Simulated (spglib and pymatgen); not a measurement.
Space group Cmcm (No. 63); a = 12.922 Å, b = 7.536 Å, c = 9.374 Å, α = 90.00°, β = 90.00°, γ = 90.00°

```
atom  site  symmetry       x       y       z
----  ----  --------  ------  ------  ------
Tm      8g       ..m  0.3386  0.3336  0.2500
Al      4c       m2m  0.0000  0.1298  0.2500
Al     16h         1  0.1671  0.1684  0.0745
Al      8f       m..  0.0000  0.6665  0.0524
Al      8g       ..m  0.1046  0.4440  0.2500
Ir      8e       2..  0.3276  0.0000  0.0000
Ir      4a     2/m..  0.0000  0.0000  0.0000
```

### Question
Do the factor-group analysis of the Γ-point phonons.

### Answer
Point group mmm, 28 atoms in the primitive cell, 84 modes. Γ = 11Ag + 11B1g + 8B2g + 9B3g + 8Au + 12B1u + 14B2u + 11B3u. Acoustic: B1u + B2u + B3u. IR active: 11B1u + 13B2u + 10B3u. Raman active: 11Ag + 11B1g + 8B2g + 9B3g. Silent: 8Au. (Labels as in phonopy's character tables, standard setting.)

Structure: Materials Project mp-1207988, relaxed with DFT. Worked out with spglib and pymatgen to 0.01 Å.
